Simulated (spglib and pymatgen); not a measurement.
La(FeP3)4: cubic, a = 7.7928 Å, b = 7.7928 Å, c = 7.7928 Å, α = 90.00°, β = 90.00°, γ = 90.00°.

**Question.** Compute d for (1 3 -1) and (3 0 -2) and their interplanar angle.

**Answer.** d(1 3 -1) = 2.350 Å, d(3 0 -2) = 2.161 Å, angle between normals 65.3°; both lie in the zone [-6 -1 -9].

**Question.** Compute d for (3 0 -1) and (111) and their interplanar angle.

**Answer.** d(3 0 -1) = 2.464 Å, d(111) = 4.499 Å, angle between normals 68.6°; both lie in the zone [1 -4 3].

**Question.** Compute d for (2 1 -2) and (013) and their interplanar angle.

**Answer.** d(2 1 -2) = 2.598 Å, d(013) = 2.464 Å, angle between normals 121.8°; both lie in the zone [5 -6 2].

The structure is the DFT-relaxed one (GGA, GGA+U or r2SCAN) of Materials Project entry mp-582295. (spglib and pymatgen; tolerance 0.01 Å.)
